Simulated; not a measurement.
Input for the program: U-CCSD(T)/def2-TZVPP on CdN, 2S+1 = 2, a spin state set in the input, which need not be the lowest, a point of a bond scan (R = 2.189 Å). Elements past Kr take the def2 small-core potentials; no spin–orbit coupling.

Input for the program:
```yaml
crystal:
  periodic: [false, false, false]
  atoms:
    - {symbol: Cd, position_ang: [0.00000000, 0.00000000, 0.00000000]}
    - {symbol: N, position_ang: [0.00000000, 0.00000000, 2.18919700]}
basis:
  gaussian:
    orbitals: def2-TZVPP
magnetization: {spin_polarized: true, initial_magnetization: 1}
correlation: {method: ccsd_t, electrons: valence}
output: {orbitals: {seedname: ./end}}
```

It printed:

```
WARN dft: RAYON_NUM_THREADS=2 ignored (pool sized by the plan → 2); use --threads N
Functional definition: HF
integrals: 0.12 GiB planned
587 factors; integrals over basis functions are off by at most 9.5e-4 eV
mean field: 0.18 GiB planned
mean field evaluation 1: about -6014.8283 eV, gradient 2.3e1 eV
mean field evaluation 2: about -6014.8323 eV, gradient 2.3e1 eV
mean field evaluation 4: about -6018.0226 eV, gradient 3.0e0 eV
mean field evaluation 8: about -6018.6643 eV, gradient 2.2e0 eV
mean field evaluation 16: about -6019.2310 eV, gradient 1.2e-2 eV
mean field evaluation 32: about -6020.0344 eV, gradient 2.8e-2 eV
mean field evaluation 64: about -6019.1852 eV, gradient 4.8e-1 eV
mean field evaluation 96: about -6011.7197 eV, gradient 8.5e0 eV
mean field evaluation 128: about -6016.3488 eV, gradient 1.6e-5 eV
mean field evaluation 160: about -6009.6172 eV, gradient 4.0e-2 eV
mean field evaluation 192: about -6018.0600 eV, gradient 1.1e-3 eV
mean field evaluation 224: about -6018.0084 eV, gradient 7.1e-2 eV
mean field evaluation 256: about -6018.0136 eV, gradient 4.5e-5 eV
mean field evaluation 288: about -6019.2294 eV, gradient 1.3e-1 eV
mean field evaluation 320: about -6018.0082 eV, gradient 3.0e-1 eV
mean field evaluation 352: about -6019.1135 eV, gradient 1.5e0 eV
mean field evaluation 384: about -6017.5618 eV, gradient 4.7e-4 eV
mean field evaluation 416: about -6016.5488 eV, gradient 7.7e-1 eV
mean field evaluation 448: about -6016.3509 eV, gradient 1.6e0 eV
mean field evaluation 480: about -6019.1659 eV, gradient 2.8e-1 eV
mean field evaluation 512: about -6013.2689 eV, gradient 2.0e0 eV
mean field evaluation 544: about -6018.6160 eV, gradient 1.9e-2 eV
mean field evaluation 576: about -6014.8685 eV, gradient 5.1e-2 eV
mean field evaluation 608: about -6019.1095 eV, gradient 4.5e-1 eV
mean field evaluation 640: about -6020.0344 eV, gradient 2.1e-3 eV
mean field evaluation 672: about -6019.5328 eV, gradient 8.9e-4 eV
mean field evaluation 704: about -6017.5618 eV, gradient 2.6e-3 eV
mean field evaluation 736: about -6018.0136 eV, gradient 1.5e-3 eV
mean field evaluation 768: about -6017.9137 eV, gradient 7.4e0 eV
mean field evaluation 800: about -6019.1637 eV, gradient 4.1e-1 eV
mean field evaluation 832: about -6019.1556 eV, gradient 4.6e-1 eV
mean field evaluation 864: about -6016.7347 eV, gradient 4.7e0 eV
mean field evaluation 896: about -6016.1020 eV, gradient 1.9e-2 eV
mean field evaluation 928: about -6015.7856 eV, gradient 3.0e-4 eV
mean field evaluation 960: about -6016.5275 eV, gradient 8.1e-1 eV
mean field evaluation 992: about -6019.2310 eV, gradient 1.9e-6 eV
mean field -6020.03436804 eV, -221.2321824995 hartree, gradient 1.8e-6 eV, S^2 1.771458; 20 other end points of the search recorded, 0 dependent functions left out
determinant -6020.03436804 eV, -221.2321824995 hartree, with singles and doubles -6041.98707366 eV, -222.0389295512 hartree
determinant -6019.53284251 eV, -221.2137517764 hartree, with singles and doubles -6041.62232389 eV, -222.0255252444 hartree
determinant -6019.23101875 eV, -221.2026599576 hartree, with singles and doubles -6041.34407503 eV, -222.0152997873 hartree
determinant -6018.61598553 eV, -221.1800579039 hartree, with singles and doubles -6041.02246314 eV, -222.0034807683 hartree
determinant -6018.06003129 eV, -221.1596269623 hartree, with singles and doubles -6041.31092218 eV, -222.0140814425 hartree
determinant -6018.01363671 eV, -221.1579219928 hartree, with singles and doubles -6039.77940157 eV, -221.9577990981 hartree
determinant -6017.56180084 eV, -221.1413173310 hartree, with singles and doubles -6040.24115283 eV, -221.9747681439 hartree
determinant -6020.03436804 eV, -221.2321824995 hartree, with singles and doubles -6042.02153019 eV, -222.0401958051 hartree
determinant -6019.53284251 eV, -221.2137517764 hartree, with singles and doubles -6041.73377796 eV, -222.0296211057 hartree
1 core orbitals not correlated
reference -6020.03436804 eV, -221.2321824995 hartree; 13, 12 occupied and 73, 74 virtual orbitals, 587 factors
second order -22.22203123 eV of doubles, -0.00000000 eV of singles
coupled cluster: 0.51 GiB planned
cycle   1  -21.98716608 eV  change   -3.9e-6 eV  update   2.2e-6
coupled cluster: 0.51 GiB planned
perturbative correction -0.71890570 eV, -0.0264192972 hartree
WARN: the results are in doubt because among natural orbitals the method converges to other amplitudes
Total energy: -6042.74043981 eV, -222.0666152466 hartree
In doubt: among natural orbitals the method converges to other amplitudes
```

Self-consistency was reached. Its determinant has ⟨S²⟩ = 1.77, a mixture of spin states.

Warnings raised: other amplitudes.

Cost: around 2.8 core-minutes (rough).
